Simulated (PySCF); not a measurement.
Gas-phase reaction: 3 GeH3F + H2 → Ge3H8 + 3 HF

Computed with PySCF and rigid-rotor harmonic-oscillator thermochemistry at 1 bar. † marks an energy on the PBE0/def2-TZVP geometry and frequencies; other levels use their own. 6-31G* has spherical d functions here. All species are closed-shell singlets. B3LYP is the form with VWN-RPA correlation. Ge: all electrons, no relativistic terms. The harmonic model lacks anharmonicity and excited electronic states, which grow with temperature; levels with a mode under 35 cm⁻¹ are left out. Internal rotation in Ge3H8 is treated as a harmonic vibration of one conformer, which makes the entropy rough.

ΔH° and ΔS° at 298 K: B3LYP/6-31G* 214 kJ, 25 J/K; B3LYP/def2-TZVP† 131 kJ, 21 J/K; BLYP/def2-TZVP† 141 kJ, 21 J/K.

Problem. With the heat capacities included, give log10 K (1 bar) at 500, 600, 1000, 1400, 2500 K from B3LYP/6-31G*, B3LYP/def2-TZVP†, BLYP/def2-TZVP†.

Solution. 
| T (K) | B3LYP/6-31G* | B3LYP/def2-TZVP† | BLYP/def2-TZVP† |
|---|---|---|---|
| 500 | -20.9 | -12.5 | -13.5 |
| 600 | -17.1 | -10.1 | -10.9 |
| 1000 | -9.4 | -5.3 | -5.8 |
| 1400 | -6.0 | -3.2 | -3.5 |
| 2500 | -2.3 | -0.8 | -1.0 |
